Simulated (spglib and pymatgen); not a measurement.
**Hf2S: a form to analyse**

```cif
data_Hf4S2
_chemical_formula_sum 'Hf4 S2'
_space_group_name_H-M_alt 'P63/mmc'
_space_group_IT_number 194
_space_group_name_Hall '-P 6c 2c'
_cell_length_a 3.37427
_cell_length_b 3.37427
_cell_length_c 11.71741
_cell_angle_alpha 90.000
_cell_angle_beta 90.000
_cell_angle_gamma 120.000
loop_
_atom_site_label
_atom_site_type_symbol
_atom_site_symmetry_multiplicity
_atom_site_Wyckoff_symbol
_atom_site_fract_x
_atom_site_fract_y
_atom_site_fract_z
_atom_site_occupancy
Hf1 Hf 4 f 0.33333 0.66667 0.10019 1
S1 S 2 b 0.00000 0.00000 0.25000 1
```

Compute the powder pattern for neutron radiation (λ = 1.5401 Å).

Simulated powder pattern, neutron, λ = 1.5401 Å (kinematic, ideal powder, no thermal factors, coherent scattering alone; the 30 strongest lines at most, above 1 %, up to 2θ = 90°):

```
2θ (°)  d (Å)  I/Imax (%)         hkl
------  -----  ----------  ----------
15.11   5.859         2.2      (0002)
30.48   2.929          15      (0004)
30.56   2.922          11  (1 0 -1 0)
31.52   2.835          55  (1 0 -1 1)
34.25   2.615          21  (1 0 -1 2)
38.43   2.340         100  (1 0 -1 3)
43.70   2.069          41  (1 0 -1 4)
46.45   1.953          17      (0006)
54.31   1.687          57  (1 1 -2 0)
56.62   1.624         3.6  (1 0 -1 6)
56.72   1.621         1.1  (1 1 -2 2)
63.44   1.465         2.7      (0008)
63.57   1.462          25  (1 1 -2 4)
63.61   1.461         3.2  (2 0 -2 0)
64.03   1.452          43  (1 0 -1 7)
64.16   1.450          16  (2 0 -2 1)
65.80   1.418         7.0  (2 0 -2 2)
68.49   1.368          39  (2 0 -2 3)
72.17   1.307          19  (2 0 -2 4)
74.19   1.277          51  (1 1 -2 6)
80.71   1.189          12  (1 0 -1 9)
82.17   1.172         5.1  (0 0 0 10)
82.33   1.170         2.2  (2 0 -2 6)
88.25   1.106          11  (1 1 -2 8)
88.41   1.104         4.3  (2 1 -3 0)
88.78   1.101          29  (2 0 -2 7)
88.90   1.100          22  (2 1 -3 1)
```

Structure: Materials Project mp-10000, relaxed with DFT. (spglib and pymatgen; tolerance 0.01 Å.)
